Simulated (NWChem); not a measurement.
Molecule: C2H5AlO2; SMILES [OH][Al]([OH])[CH]=C

```xyz
10

Al    -0.0206    -0.4716     0.0000
C     -0.7980     1.2942     0.0000
C     -0.0309     2.3955     0.0000
H     -1.8866     1.4422     0.0000
H     -0.4525     3.4094     0.0000
H      1.0644     2.3373     0.0000
O      1.6787    -0.5584     0.0000
H      2.2489    -1.3261     0.0000
O     -1.0434    -1.8304     0.0000
H     -0.8165    -2.7596     0.0000
```
Atoms are numbered in this order, from 1.

All runs: NWChem. Pople sets run with spherical d functions. The geometry was optimised at PBE0/def2-SVP.

Question: Among these, which level gives the highest value of “highest occupied level (eV)”?
A. Hartree-Fock/6-311++G**
B. Hartree-Fock/STO-3G
C. Hartree-Fock/3-21G
D. Hartree-Fock/6-31+G*

Answer: B, Hartree-Fock/STO-3G. Values: Hartree-Fock/6-311++G** -10.14; Hartree-Fock/6-31+G* -10.10; Hartree-Fock/3-21G -9.98; Hartree-Fock/STO-3G -8.00
